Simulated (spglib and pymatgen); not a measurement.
```
CELL_PARAMETERS angstrom
      2.08872    -7.05200     0.00000
      2.08872     7.05200     0.00000
      0.00000     0.00000     4.13286
ATOMIC_POSITIONS crystal
  Pr 0.00000 0.00000 0.00000
  Si 0.58927 0.41073 0.50000
  Si 0.41073 0.58927 0.50000
  Re 0.81034 0.18966 0.50000
  Re 0.18966 0.81034 0.50000
  Re 0.69611 0.30389 0.00000
  Re 0.30389 0.69611 0.00000
```

### Question
Compute the reciprocal basis b1, b2, b3 (a_i·b_j = 2π δ_ij).

### Answer
rows in 1/Å:
```
 1.5041  -0.4455   0.0000
 1.5041   0.4455   0.0000
 0.0000   0.0000   1.5203
```

Zone volume 2.037 Å⁻³.

### Question
How many irreducible k-points remain of a Γ-centred 8×8×8 mesh, with time reversal?

### Answer
105 of 512.

Structure: Materials Project mp-1025309, relaxed with DFT. Worked out with spglib and pymatgen to 0.01 Å.
